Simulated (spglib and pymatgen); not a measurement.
Total pair distribution g(r) of the ideal crystal, all pairs weighted alike, broadened by a Gaussian of σ = 0.08 Å:

```tsv
r (Å)	g(r)
1.2	0.00
1.3	0.02
1.4	0.47
1.5	1.95
1.6	1.75
1.7	0.34
1.8	0.01
1.9	0.00
2.0	0.01
2.1	0.29
2.2	1.47
2.3	2.27
2.4	1.99
2.5	1.88
2.6	0.99
2.7	0.30
2.8	0.74
2.9	1.01
3.0	0.54
3.1	0.39
3.2	0.63
3.3	0.98
3.4	1.47
3.5	1.54
3.6	1.06
3.7	1.08
3.8	1.00
3.9	0.70
4.0	0.70
4.1	0.94
4.2	1.23
4.3	1.19
4.4	1.40
4.5	1.49
4.6	1.12
4.7	0.81
4.8	0.70
4.9	0.71
5.0	0.72
5.1	0.72
5.2	0.92
5.3	1.12
5.4	1.13
5.5	1.21
5.6	1.08
5.7	1.07
5.8	1.07
5.9	1.05
6.0	0.98
```

To which candidate does the pair distribution belong?
(A) KBeF3, P2₁2₁2₁ (No. 19), a = 4.4536 Å, b = 5.4162 Å, c = 11.9871 Å, α = β = γ = 90.00°
(B) NaCoF3, Pnma (No. 62), a = 5.5746 Å, b = 7.7045 Å, c = 5.3691 Å, α = β = γ = 90.00°
(C) Na2BeF4, P2₁/c (No. 14), a = 5.5045 Å, b = 7.9140 Å, c = 8.7309 Å, α = γ = 90.00°, β = 118.39°
(D) Na3InF6, P2₁/c (No. 14), a = 5.5642 Å, b = 5.8287 Å, c = 9.7023 Å, α = γ = 90.00°, β = 123.45°

C, Na2BeF4, P2₁/c (No. 14), a = 5.5045 Å, b = 7.9140 Å, c = 8.7309 Å, α = γ = 90.00°, β = 118.39°

Other candidates: KBeF3, DFT-relaxed, Materials Project mp-1211678; Na3InF6, DFT-relaxed, Materials Project mp-1210420; NaCoF3, DFT-relaxed, Materials Project mp-21404.

Structure: Materials Project mp-3855, relaxed with DFT. Worked out with spglib and pymatgen to 0.01 Å.
